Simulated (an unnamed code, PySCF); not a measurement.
A series of C-H bond dissociation energy values:

A. NC1CCCC1 → NC1[CH]CCC1 + H atom
B. CCC[C@H](C)O -> [CH2][C@H](O)CCC + H atom
C. CC[N](C)[GeH3] → [CH2][N]([GeH3])CC + H atom
D. ClC(Cl)C(Cl)Cl → Cl[C](Cl)C(Cl)Cl + H atom
E. CCCCCO -> CCC[CH]CO + H atom

Quantity: bond dissociation energy (enthalpy at 298 K, with B3LYP-D3(BJ) rigid-rotor harmonic-oscillator terms), kJ/mol. Each molecule is optimised on its own at B3LYP-D3(BJ)/def2-TZVP (unnamed code), one conformer each, not searched for the lowest. Frequencies are from the unnamed code or PySCF. Valence correlation only, unless marked. Open shells are spin-unrestricted. Spin-orbit coupling is left out. Frozen are the shells of the preceding noble gas and the d and f shells that filled before the atom's block. Non-relativistic. CBS(X,Y): correlation extrapolated as X^-3; Hartree-Fock from the larger set. [CCSD(T)-MP2]/basis is that difference in the basis named.

|  | r2SCAN-D3(BJ)/def2-TZVPD (unnamed code + dftd3) | PBE0-D4/def2-TZVP (unnamed code + dftd4) | LC-wPBE/def2-TZVPD (unnamed code) | RI-MP2/CBS(cc-pV(T+d)Z,cc-pV(Q+d)Z)+[CCSD(T)-MP2]/cc-pV(T+d)Z (unnamed code) |
|---|---|---|---|---|
| A | 380.4 | 388.1 | 387.6 | 411.4 |
| B | 403.3 | 410.4 | 409.6 | 430.0 |
| C | 358.1 | 362.1 | 359.8 | 382.1 |
| D | 360.2 | 366.7 | 369.1 | 398.2 |
| E | 388.4 | 395.2 | 396.4 | 419.1 |
